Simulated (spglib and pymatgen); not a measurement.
# LuTl3: one structure

```xyz
4
Lattice="4.6880 0.0000 0.0000 0.0000 4.6880 0.0000 0.0000 0.0000 4.6880" Properties=species:S:1:pos:R:3 pbc="T T T"
Lu     0.0000     0.0000     0.0000
Tl     0.0000     2.3440     2.3440
Tl     2.3440     0.0000     2.3440
Tl     2.3440     2.3440     0.0000
```

Q: Find the space group, the conventional cell and the occupied Wyckoff positions.

A: Cubic, point group m-3m, Pearson symbol cP4, Cu3Au type structure; the primitive cell holds 4 atoms. Sites, in one of the equivalent choices of origin:

Space group Pm-3m (No. 221); a = 4.688 Å, b = 4.688 Å, c = 4.688 Å, α = 90.00°, β = 90.00°, γ = 90.00°

```
atom  site  symmetry       x       y       z
----  ----  --------  ------  ------  ------
Lu      1a      m-3m  0.0000  0.0000  0.0000
Tl      3c    4/mm.m  0.0000  0.5000  0.5000
```

Structure: Materials Project mp-2060, relaxed with DFT. (spglib and pymatgen; tolerance 0.01 Å.)
